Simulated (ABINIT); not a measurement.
Band structure of ScAl (P1, 2 atoms in the cell).

```xyz
2
Lattice="3.3704 0.0000 0.0000 0.0000 3.3704 0.0000 0.0000 0.0000 3.3704" Properties=species:S:1:pos:R:3 pbc="T T T"
Sc     1.6969     1.6542     1.6992
Al    -0.0117     0.0310    -0.0140
```

Method: LDA (PW92), PAW (JTH v2.0 LDA PAW) (plane waves; ABINIT).

Settings: pseudos = [Sc.LDA_PW-JTH.xml, Al.LDA_PW-JTH.xml]; ecut = 30 Ha; pawecutdg = 60 Ha; occopt = 7; tsmear = 0.00734986 Ha; ngkpt = 9 9 9; nshiftk = 1; shiftk = 0 0 0; potentials = JTH v2.0 LDA PAW; kptopt = 1; nstep = 60; toldfe1 = 1e-09 Ha; ndtset = 2.

The starting cell comes from a database of computed structures (which also holds hypothetical and non-ambient phases and stackings), without a prior relaxation at this level. Its atoms were displaced at random from the sites of space group no. 221.

These are the values that this program gave, and no reference: the one-centre exchange-correlation terms come from a truncated expansion.

Levels in eV from the Fermi level, bands 4 to 11:
```json
[
 {"point": "Γ", "4": "-27.82", "5": "-8.43", "6": "-0.69", "7": "-0.69", "8": "2.62", "9": "2.63", "10": "2.64", "11": "3.72"},
 {"point": "X", "4": "-27.81", "5": "-5.66", "6": "-4.51", "7": "0.22", "8": "0.73", "9": "0.73", "10": "2.86", "11": "3.74"},
 {"point": "M", "4": "-27.79", "5": "-4.73", "6": "-1.81", "7": "-1.80", "8": "-0.84", "9": "1.47", "10": "1.48", "11": "3.62"},
 {"point": "R", "4": "-27.96", "5": "-2.55", "6": "-2.54", "7": "-2.54", "8": "-0.56", "9": "2.95", "10": "2.96", "11": "2.96"}
]
```

Bands cross the Fermi level along this path, so the cell is metallic at this level.
